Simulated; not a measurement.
AlCl₂, SMILES [Cl][Al][Cl], multiplicity 2.

The structure is a stationary point at r2SCAN-D4/def2-TZVP. The spin state was assumed, not searched. The isomer is the one that the SMILES or the coordinates give; other isomers of the formula were not compared.

Two levels are set side by side: PBE/def2-TZVPD and PBE0/def2-TZVPD. Energy differences of separate SCF runs at the same geometry; the states with an electron removed or added have multiplicity 1 and 1. Differences are taken from unrounded values.

```tsv
quantity	PBE0	PBE	PBE minus PBE0
vertical ionisation energy (eV)	8.90	8.73	-0.17
vertical electron affinity (eV)	1.71	1.74	0.04
```
